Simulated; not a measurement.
System: O vacancy in amorphous Si27O24N20 (a melt-quenched model of 71 atoms) (charge state +2). The step: a nearby O atom hops onto the vacant site; the atom moves 1.18 Å along (-0.11, -0.05, 0.03) of the unit cell; the moving atom starts with neighbours 2 Si at 1.71 Å and ends with Si at 1.67, Si at 1.70 Å. DFT values are from the program (plane-wave PAW, 420 eV unless said) in a cell of 71 host sites, spin-restricted, static, with no finite-size correction. The charge state is imposed; whether it is stable for some Fermi level was not computed. Forms of the defect that were not tried may lie lower. The start lies 2.12 eV above the lowest site run (PBE). At one site or more, about 2.0 hole(s) lie at energies of the host's valence band, so they may not be on the defect. On the k-point mesh the defect's levels are only partly filled at one site or more. For the PBE band: the saddle point's order was not checked.

```
Level                                                              Forward barrier (eV)  Cost of the band or of the saddle's single point
-----------------------------------------------------------------  --------------------  ------------------------------------------------
PBE, the Γ point alone, band relaxed                                               0.33                           roughly 14 core-minutes
PBE, a 2×2×2 k-point mesh shifted by half a step, same geometries                  0.34                            roughly 3 core-minutes
r2SCAN at 500 eV, the Γ point alone, same geometries                         (withheld)                    around 80 core-seconds (rough)
```

**Question.** What belongs in the gaps?

**Answer.** 
- r2SCAN at 500 eV, the Γ point alone, same geometries, Forward barrier (eV): 0.50

The program is a first-principles code.
